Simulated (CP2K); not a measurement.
# One base run on TiO₂ (P1, 6 atoms in the cell) and variants with one or two settings moved

```xyz
6
Lattice="5.5015 0.0000 0.0000 2.9008 4.6746 0.0000 -4.2011 -2.3373 2.6747" Properties=species:S:1:pos:R:3 pbc="T T T"
Ti    -0.0851    -0.0325     0.0395
Ti     2.8028    -0.0452     1.4149
O      4.4582     0.8989     1.2727
O      1.8266     1.0955     0.0950
O      6.6046     3.6842    -0.0588
O      1.0472    -0.9264     1.2486
```

Base run A: PBEsol, GPW, DZVP-MOLOPT-SR-GTH basis, GTH-PBE potentials (GTH_POTENTIALS) in CP2K, self-consistent single point.

Its settings: CUTOFF = 600 Ry; REL_CUTOFF = 60 Ry; SMEAR/METHOD = FERMI_DIRAC; ELECTRONIC_TEMPERATURE = 580.23 K; KPOINTS/SCHEME = MACDONALD 4 4 5 0.125 0.125 0; XC_FUNCTIONAL = PBE:PBESOL; Ti/BASIS_SET = DZVP-MOLOPT-SR-GTH; Ti/POTENTIAL = GTH-PBE-q12; O/BASIS_SET = DZVP-MOLOPT-SR-GTH; O/POTENTIAL = GTH-PBE-q6; METHOD = GPW; EPS_DEFAULT = 1e-11; NGRIDS = 5; SCF_GUESS = ATOMIC; EPS_SCF = 1e-07; MAX_SCF = 100; ADDED_MOS = 9; MIXING/METHOD = BROYDEN_MIXING; MIXING/ALPHA = 0.2; MIXING/NBUFFER = 8.

The starting cell comes from a database of computed structures (which also holds hypothetical and non-ambient phases and stackings), without a prior relaxation at this level. Its atoms were displaced at random from the sites of space group no. 141. Values carry the incompleteness of an atom-centred basis. The potentials were made for another functional than the one used. In the base run, forces exceed 1 eV/Å.

ΔF is the free energy per atom less that of run A. A dash stands where there is no value to compare (another energy zero or no entropy term, no result, no spin, no clean gap, or a mesh too coarse for one). Total energies depend on the potentials, the functional and any Hubbard or dispersion term, so they are compared only between runs that share all of them.

Run A gave: pressure (GPa) 0.87; largest force (eV/Å) 1.456; gap on the mesh (eV) 1.937; basis size 104.

Runs:
- B: ELECTRONIC_TEMPERATURE: 580.23 K → 9283.61 K
- C: ELECTRONIC_TEMPERATURE: 580.23 K → 3481.36 K
- D: CUTOFF: 600 Ry → 300 Ry
- E: EPS_DEFAULT: 1e-11 → 1e-07
- F: Ti/BASIS_SET: DZVP-MOLOPT-SR-GTH → SZV-MOLOPT-SR-GTH; O/BASIS_SET: DZVP-MOLOPT-SR-GTH → SZV-MOLOPT-SR-GTH
- G: NGRIDS: 5 → 3
- H: REL_CUTOFF: 60 Ry → 20 Ry

What does run C change against A?

The free energy drops by 1.9 meV/atom, the pressure goes from 0.87 to 1.05 GPa, the largest force moves little (1.456 to 1.459 eV/Å) and the gap on the mesh goes from 1.937 to 1.970 eV.

What does run B change against A?

The free energy drops by 167 meV/atom, the pressure goes from 0.87 to 7.48 GPa and the largest force goes from 1.456 to 1.746 eV/Å.

```tsv
run	ΔF (meV/atom)	pressure (GPa)	largest force (eV/Å)	gap on the mesh (eV)	basis size
A	0.00	0.87	1.456	1.937	104
B	-167.0	7.48	1.746	–	104
C	-1.89	1.05	1.459	1.970	104
D	-1.42	1.00	1.469	1.937	104
E	0.02	0.87	1.456	1.937	104
F	832.6	2.47	1.784	1.458	36
G	0.00	0.87	1.456	1.937	104
H	-48.2	4.48	1.491	1.931	104
```
